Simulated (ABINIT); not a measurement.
# A self-consistent single point of ZrTi (P1, 2 atoms in the cell) with ABINIT

Method: LDA (PW92), norm-conserving pseudopotentials (PseudoDojo nc-sr-04 LDA standard) (plane waves; ABINIT).

Input as run:

```
# ZrTi, PseudoDojo nc-sr-04 LDA standard
pp_dirpath "./"
pseudos "Zr.upf, Ti.upf"
acell 3.1119300000 3.1119300000 4.1977700000 Angstrom
rprim
         1.0000000000    0.0000000000    0.0000000000
         0.0000000000    1.0000000000    0.0000000000
         0.0000000000    0.0000000000    1.0000000000
natom 2
ntypat 2
znucl 40 22
typat 1 2
xcart
         2.9531676255    2.9428940506    4.0983168740
         5.8678755030    5.8781490779    7.8006365772
ecut 42
ixc 7
occopt 7
tsmear 0.00367493
nband 17
kptopt 1
ngkpt 8 8 6
nshiftk 1
shiftk 0 0 0
nstep 50
tolvrs 1.0e-10
prtwf 0
prtden 0
enunit 1
```

The program printed (abridged):

```
 Symmetries : space group P1 (#  1); Bravais aP (primitive triclinic)

 -outvars: echo values of preprocessed input variables --------
            acell      5.8806954447E+00  5.8806954447E+00  7.9326356688E+00 Bohr
             ecut      4.20000000E+01 Hartree
           enunit           1
              ixc           7
         kptrlatt        8    0    0      0    8    0      0    0    6
          kptrlen      4.70455636E+01
            natom           2
            nband          17
            ngfft          36      36      48
             nkpt         196
            nstep          50
             nsym           1
           ntypat           2
           occopt           7
          spgroup           1
           tolvrs      1.00000000E-10
           tsmear      3.67493000E-03 Hartree
            typat      1  2
             xred      5.0217999780E-01  5.0043299781E-01  5.1663999774E-01
                       9.9781999564E-01  9.9956699563E-01  9.8335999570E-01
            znucl       40.00000   22.00000

== DATASET  1 ==================================================================

 Exchange-correlation functional for the present dataset will be:
  LDA: Perdew-Wang 92 LSD fit to Ceperley-Alder data - ixc=7
 Citation for XC functional:
  J.P.Perdew and Y.Wang, PRB 45, 13244 (1992)

 Real(R)+Recip(G) space primitive vectors, cartesian coordinates (Bohr,Bohr^-1):
 R(1)=  5.8806954  0.0000000  0.0000000  G(1)=  0.1700479  0.0000000  0.0000000
 R(2)=  0.0000000  5.8806954  0.0000000  G(2)=  0.0000000  0.1700479  0.0000000
 R(3)=  0.0000000  0.0000000  7.9326357  G(3)=  0.0000000  0.0000000  0.1260615
 Unit cell volume ucvol=  2.7433100E+02 bohr^3
 Angles (23,13,12)=  9.00000000E+01  9.00000000E+01  9.00000000E+01 degrees

 getcut: wavevector=  0.0000  0.0000  0.0000  ngfft=  36  36  48
         ecut(hartree)=     42.000   => boxcut(ratio)=   2.07412

12 -1012 2 -1 1584                            pspcod,pspxc,lmax,lloc,mmax
     nproj     2     2     2

12 -1012 2 -1 1568                            pspcod,pspxc,lmax,lloc,mmax
     nproj     2     2     2

   8.09250816E+02                                ecore*ucvol(ha*bohr**3)

_setup2: Arith. and geom. avg. npw (full set) are    3567.070    3567.058

--- !BeginCycle
solver: {iscf: 7, nstep: 50, nline: 4, wfoptalg: 0, }
tolerances: {tolvrs: 1.00E-10, }
...

     iter   Etot(hartree)      deltaE(h)  residm     vres2
 ETOT  1  -109.83474820089    -1.098E+02 1.608E-01 6.239E+02
 ETOT  2  -107.90733622338     1.927E+00 3.381E-01 1.312E+04
 ETOT  3  -109.99436839024    -2.087E+00 2.147E-02 1.579E+02
 ETOT  4  -110.01871770712    -2.435E-02 2.805E-02 4.131E+00
 ETOT  5  -110.01997423355    -1.257E-03 5.324E-03 2.058E-01
 ETOT  6  -110.02002078866    -4.656E-05 5.981E-03 5.249E-02
   [... 3 lines left out ...]
 ETOT 10  -110.02003098856    -2.749E-08 2.939E-03 6.393E-07
 ETOT 11  -110.02003099008    -1.517E-09 9.649E-04 1.229E-07
 ETOT 12  -110.02003099035    -2.676E-10 1.568E-03 1.100E-07
 ETOT 13  -110.02003099041    -6.862E-11 6.330E-04 3.953E-10
 ETOT 14  -110.02003099043    -1.080E-11 9.130E-04 4.111E-11

 At SCF step   14       vres2   =  4.11E-11 < tolvrs=  1.00E-10 =>converged.

 Cartesian components of stress tensor (hartree/bohr^3)
  sigma(1 1)=  2.25623355E-04  sigma(3 2)= -6.53882429E-08
  sigma(2 2)=  2.25694752E-04  sigma(3 1)= -3.40281143E-07
  sigma(3 3)=  2.38330143E-04  sigma(2 1)= -9.25954468E-08

 ----iterations are completed or convergence reached----

 reduced coordinates (array xred) for    2 atoms
       0.502179997802      0.500432997809      0.516639997737
       0.997819995640      0.999566995633      0.983359995700
 cartesian forces (eV/Angstrom) at end:
    1     -0.03793609455065    -0.00752850266881    -0.54568061043031
    2      0.03793609455065     0.00752850266881     0.54568061043031
 frms,max,avg= 3.1583918E-01 5.4568061E-01  -7.233E-08  2.121E-07  3.606E-07 e/A
 length scales=  5.880695444711  5.880695444711  7.932635668843 bohr
              =  3.111930000000  3.111930000000  4.197770000000 angstroms
 Fermi (or HOMO) energy (eV) =  10.07528   Average Vxc (eV)= -11.69784
 Eigenvalues (   eV  ) for nkpt= 196  k points:
 kpt#   1, nband= 17, wtk=  0.00260, kpt=  0.0000  0.0000  0.0000 (reduced coord)
 -46.18682  -38.20771  -22.78548  -22.65293  -22.65289  -16.29864  -15.97153  -15.97149
   4.33076    7.28836    7.95892   10.75195   10.75262   11.20826   12.14659   12.65494
  13.92114
 prteigrs : prtvol=0 or 1, do not print more k-points.

--- !EnergyTerms
comment             : Components of total free energy in Hartree
kinetic             :  3.79559292742521E+01
hartree             :  1.95235379843454E+01
xc                  : -1.85978668259537E+01
Ewald energy        : -8.04991973707701E+01
psp_core            :  2.94990656924693E+00
local_psp           : -7.68810014047406E+01
non_local_psp       :  5.52922368528879E+00
internal            : -1.10019468088331E+02
'-kT*entropy'       : -5.62902093881473E-04
total_energy        : -1.10020030990425E+02
total_energy_eV     : -2.99379729556955E+03
band_energy         : -1.23178786930174E+01
...

-Cartesian components of stress tensor (GPa)         [Pressure= -6.7634E+00 GPa]
- sigma(1 1)=  6.63806716E+00  sigma(3 2)= -1.92378820E-03
- sigma(2 2)=  6.64016774E+00  sigma(3 1)= -1.00114152E-02
- sigma(3 3)=  7.01191370E+00  sigma(2 1)= -2.72425164E-03

 Calculation completed.
```

The run converged in 14 iterations.

The starting cell comes from a database of computed structures (which also holds hypothetical and non-ambient phases and stackings), without a prior relaxation at this level. Its atoms were displaced at random from the sites of space group no. 123. Spin polarisation is off. With a pressure of about -7 GPa the cell is away from its equilibrium volume at this level.

Cost on one core of a shared machine: roughly 20 min.
